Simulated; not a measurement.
Trial structure: Zn(acac)2 (intended: bonds 8 C–C, 14 C–H, 4 C–O, 4 O–Zn), reference geometry (rough xTB geometry); pre-relaxed with GFN2-xTB. The geometry shown is the pre-relaxed one.

```xyz
29

Zn     0.0022     0.0028    -0.0012
C      1.7771     0.7792     3.6761
C      0.7834     0.7981     2.5376
C     -0.3779     1.5520     2.7020
C     -1.3804     1.6607     1.7390
C     -2.5806     2.5188     2.0664
O     -1.3724     1.0991     0.6045
O      1.0805     0.1224     1.5091
H      2.1214     1.7895     3.8850
H      1.3051     0.3886     4.5745
H      2.6248     0.1545     3.4101
H     -0.5089     2.0837     3.6313
H     -3.2797     2.5006     1.2354
H     -3.0707     2.1464     2.9630
H     -2.2643     3.5426     2.2525
C     -0.7401    -3.6232    -1.8930
C     -0.2675    -2.2079    -1.6535
C      0.3774    -1.5526    -2.7017
C      0.8659    -0.2490    -2.6241
C      1.5418     0.3233    -3.8486
O      0.7921     0.5033    -1.6086
O     -0.4933    -1.7165    -0.5088
H      0.1052    -4.2586    -2.1471
H     -1.2233    -4.0030    -0.9975
H     -1.4429    -3.6448    -2.7226
H      0.5062    -2.0870    -3.6298
H      1.8666     1.3395    -3.6448
H      2.4017    -0.2862    -4.1168
H      0.8506     0.3239    -4.6882
```
Charge 0, spin multiplicity 1.

The numbers are results of B3LYP (VWN5)/def2-SVP, restricted, not measurements.

After 7 energy evaluations the energy has fallen by 9.67 kcal/mol and the intended bonds are there. The end point (D2d): saddle of order 4, 104i, 104i, 98i, 98i cm⁻¹. The lowest imaginary mode moves mainly H28, H29, H23, H25, H27. The symmetry of the start probably held the run here.
Pushed off the saddle, the structure relaxes by a further 2.39 kcal/mol and now the bonds are those of the previous point (now against before: another conformation, C–C–C–H torsions 0° against 0/58/59°). The end point (D2d): minimum.

Final geometry:
```xyz
29

Zn     0.0023     0.0014    -0.0003
C      1.8184     0.7437     3.7639
C      0.8084     0.7878     2.6388
C     -0.3751     1.5404     2.8048
C     -1.4078     1.6796     1.8513
C     -2.6148     2.5261     2.1896
O     -1.4297     1.1471     0.6947
O      1.1256     0.1184     1.6029
H      2.7871     1.1161     3.3918
H      1.5141     1.3309     4.6406
H      1.9774    -0.3055     4.0629
H     -0.5030     2.0611     3.7540
H     -3.5228     1.9067     2.1060
H     -2.5650     2.9672     3.1941
H     -2.7110     3.3298     1.4411
C     -0.7586    -3.6542    -2.0197
C     -0.2768    -2.2430    -1.7665
C      0.3771    -1.5418    -2.8036
C      0.8813    -0.2250    -2.7224
C      1.5585     0.3814    -3.9313
O      0.8232     0.5325    -1.7003
O     -0.5115    -1.7946    -0.5979
H     -0.2913    -4.3306    -1.2853
H     -1.8458    -3.6994    -1.8433
H     -0.5387    -4.0099    -3.0352
H      0.5039    -2.0639    -3.7522
H      1.0302     1.3072    -4.2124
H      2.5855     0.6745    -3.6584
H      1.5899    -0.2972    -4.7942
```

Bonds are judged by distance (1.2 times the sum of covalent radii, 1.32 for bridging hydrogen, 1.5 where pieces are held stiffly; atoms across a flat four-ring of two O, N, S or halogen bridges, and doubly bridged s-block atoms, are not joined).
